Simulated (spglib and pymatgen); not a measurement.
Space group I4/mcm (No. 140); a = b = 9.0857 Å, c = 17.2717 Å, α = β = γ = 90.00°

| atom | site | symmetry | x | y | z |
|---|---|---|---|---|---|
| Ba | 16l | ..m | 0.1801 | 0.3199 | 0.1417 |
| Ba | 4c | 4/m.. | 0.0000 | 0.0000 | 0.0000 |
| Sn | 4a | 422 | 0.0000 | 0.0000 | 0.2500 |
| Sn | 8h | m.2m | 0.3857 | 0.1143 | 0.0000 |

The cell is strained by +3 % along [001]; perpendicular directions and fractional coordinates are kept.

### Question
Give the symmetry of the changed crystal and its independent sites.

### Answer
Tetragonal, point group 4/mmm (order 16, from 16), Pearson symbol tI32. Sites in one of the equivalent settings:

Space group I4/mcm (No. 140); a = b = 9.086 Å, c = 17.790 Å, α = β = γ = 90.00°

| atom | site | symmetry | x | y | z |
|---|---|---|---|---|---|
| Ba | 16l | ..m | 0.1801 | 0.3199 | 0.1417 |
| Ba | 4c | 4/m.. | 0.0000 | 0.0000 | 0.0000 |
| Sn | 4a | 422 | 0.0000 | 0.0000 | 0.2500 |
| Sn | 8h | m.2m | 0.3857 | 0.1143 | 0.0000 |

Coordinates from mp-17325 of the Materials Project (computed, not measured). By spglib and pymatgen, symprec 0.01 Å.
